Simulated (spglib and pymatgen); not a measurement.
Space group Pnma (No. 62); a = 8.0322 Å, b = 8.0723 Å, c = 5.5535 Å, α = β = γ = 90.00°

```json
[
 {"atom": "Ca", "site": "4c", "symmetry": ".m.", "x": "0.0349", "y": "0.2500", "z": "0.1010"},
 {"atom": "Cd", "site": "8d", "symmetry": "1", "x": "0.1728", "y": "0.0551", "z": "0.5952"},
 {"atom": "Pd", "site": "4c", "symmetry": ".m.", "x": "0.1200", "y": "0.7500", "z": "0.3807"}
]
```

**Question.** Do the factor-group analysis of the Γ-point phonons.

**Answer.** Point group mmm, 16 atoms in the primitive cell, 48 modes. Γ = 7Ag + 5B1g + 7B2g + 5B3g + 5Au + 7B1u + 5B2u + 7B3u. Acoustic: B1u + B2u + B3u. IR active: 6B1u + 4B2u + 6B3u. Raman active: 7Ag + 5B1g + 7B2g + 5B3g. Silent: 5Au. (Labels as in phonopy's character tables, standard setting.)

The structure is the DFT-relaxed one (GGA, GGA+U or r2SCAN) of Materials Project entry mp-1105752. (spglib and pymatgen; tolerance 0.01 Å.)
